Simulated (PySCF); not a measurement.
3-hydroxypropanenitrile (C₃H₅NO), SMILES N#CCCO.

Geometry optimised at PBE0-D3(BJ)/def2-SVP. The values are those of a single conformer.

These are ωB97X/def2-TZVP in PySCF values and carry that method's errors.

Isolated molecule, no solvent.

Computed frontier levels, gap, dipole moment and polarisability:
- highest occupied level: -11.13 eV
- lowest empty level: 2.40 eV
- orbital gap: 13.53 eV
- dipole moment: 0.750 e·Å
- quadrupole, principal values (traceless, Buckingham form, about the centre of nuclear charge): -16.78, 6.70, 10.07 D·Å
- mean static polarisability: 43.1 bohr³ (6.38 Å³)
- polarisability, principal values: 35.2, 37.1, 56.9 bohr³
